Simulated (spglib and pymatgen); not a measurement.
```cif
data_Si10V12
_chemical_formula_sum 'V12 Si10'
_space_group_name_H-M_alt 'P 1'
_space_group_IT_number 1
_cell_length_a 9.07225
_cell_length_b 9.07225
_cell_length_c 9.07225
_cell_angle_alpha 131.533
_cell_angle_beta 58.469
_cell_angle_gamma 149.306
loop_
_space_group_symop_operation_xyz
  'x, y, z'
loop_
_atom_site_label
_atom_site_type_symbol
_atom_site_fract_x
_atom_site_fract_y
_atom_site_fract_z
_atom_site_occupancy
V1 V 0.06035 0.75000 0.31035 1
V2 V 0.93965 0.25000 0.68965 1
V3 V 0.43965 0.75000 0.68965 1
V4 V 0.56035 0.25000 0.31035 1
V5 V 0.14339 0.11420 0.25759 1
V6 V 0.85661 0.88580 0.74241 1
V7 V 0.35661 0.61420 0.97081 1
V8 V 0.64339 0.38580 0.02919 1
V9 V 0.43464 0.24708 0.68172 1
V10 V 0.56536 0.75292 0.31828 1
V11 V 0.06536 0.74708 0.81244 1
V12 V 0.93464 0.25292 0.18756 1
Si1 Si 0.75000 0.75000 0.00000 1
Si2 Si 0.25000 0.25000 0.00000 1
Si3 Si 0.28573 0.29734 0.58307 1
Si4 Si 0.71427 0.70266 0.41693 1
Si5 Si 0.21427 0.79734 0.01161 1
Si6 Si 0.78573 0.20266 0.98839 1
Si7 Si 0.06335 0.41050 0.47385 1
Si8 Si 0.93665 0.58950 0.52615 1
Si9 Si 0.43665 0.91050 0.34715 1
Si10 Si 0.56335 0.08950 0.65285 1
```

Question: What is the symmetry of this crystal? Give space group, standard cell and sites.

Answer: Orthorhombic, point group mmm, Pearson symbol oI44; the primitive cell holds 22 atoms. Sites, in one of the equivalent choices of origin:

Space group Ibam (No. 72); a = 7.4475 Å, b = 15.8334 Å, c = 4.8021 Å, α = 90.00°, β = 90.00°, γ = 90.00°

| atom | site | symmetry | x | y | z |
|---|---|---|---|---|---|
| V | 8g | .2. | 0.0000 | 0.3104 | 0.2500 |
| V | 8j | ..m | 0.1142 | 0.1434 | 0.0000 |
| V | 8j | ..m | 0.2471 | 0.4346 | 0.0000 |
| Si | 4a | 222 | 0.0000 | 0.0000 | 0.2500 |
| Si | 8j | ..m | 0.2973 | 0.2857 | 0.0000 |
| Si | 8j | ..m | 0.4105 | 0.0634 | 0.0000 |

The structure is the DFT-relaxed one (GGA, GGA+U or r2SCAN) of Materials Project entry mp-976. Analysis: spglib and pymatgen, 0.01 Å.
